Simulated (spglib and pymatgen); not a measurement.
Space group F-43m (No. 216); a = 13.8554 Å, b = 13.8554 Å, c = 13.8554 Å, α = 90.00°, β = 90.00°, γ = 90.00°

| atom | site | symmetry | x | y | z |
|---|---|---|---|---|---|
| Gd | 16e | .3m | 0.3448 | 0.3448 | 0.3448 |
| Gd | 24f | 2.mm | 0.0000 | 0.0000 | 0.1866 |
| Gd | 24g | 2.mm | 0.2500 | 0.2500 | 0.5623 |
| Mg | 16e | .3m | 0.5792 | 0.5792 | 0.5792 |
| Ru | 16e | .3m | 0.1390 | 0.1390 | 0.1390 |

List the strongest reflections for Cu Kα radiation (λ = 1.54184 Å).

Simulated powder pattern, Cu Kα, λ = 1.54184 Å (kinematic, ideal powder, no thermal factors, no anomalous dispersion; the 30 strongest lines at most, above 1 %, up to 2θ = 90°):

| 2θ (°) | d (Å) | I/Imax (%) | hkl |
|---|---|---|---|
| 11.06 | 7.999 | 25 | (111) |
| 12.78 | 6.928 | 7.0 | (200) |
| 21.27 | 4.178 | 3.1 | (311) |
| 25.72 | 3.464 | 2.9 | (400) |
| 28.07 | 3.179 | 47 | (331) |
| 28.82 | 3.098 | 3.1 | (420) |
| 31.64 | 2.828 | 59 | (422) |
| 33.61 | 2.666 | 100 | (511)+(333) |
| 36.69 | 2.449 | 34 | (440) |
| 38.44 | 2.342 | 6.3 | (531) |
| 39.00 | 2.309 | 5.8 | (600)+(442) |
| 41.21 | 2.191 | 3.0 | (620) |
| 42.80 | 2.113 | 6.4 | (533) |
| 45.35 | 2.000 | 3.1 | (444) |
| 46.83 | 1.940 | 11 | (551)+(711) |
| 47.31 | 1.921 | 6.0 | (640) |
| 50.60 | 1.804 | 11 | (553)+(731) |
| 54.19 | 1.693 | 16 | (733) |
| 56.34 | 1.633 | 54 | (660)+(822) |
| 57.61 | 1.600 | 15 | (555)+(751) |
| 64.12 | 1.452 | 4.9 | (931) |
| 67.23 | 1.393 | 12 | (933)+(755) |
| 69.14 | 1.359 | 9.5 | (10 2 0)+(862) |
| 70.28 | 1.339 | 12 | (951)+(773) |
| 73.63 | 1.286 | 2.8 | (10 4 0)+(864) |
| 80.91 | 1.188 | 2.8 | (10 6 0)+(866) |
| 81.99 | 1.175 | 9.7 | (973)+(11 3 3) |
| 83.78 | 1.155 | 11 | (884)+(12 0 0) |
| 84.85 | 1.143 | 16 | (11 5 1)+(777) |
| 86.63 | 1.124 | 16 | (10 6 4)+(12 2 2) |

Structure: Materials Project mp-1213042, relaxed with DFT. (spglib and pymatgen; tolerance 0.01 Å.)
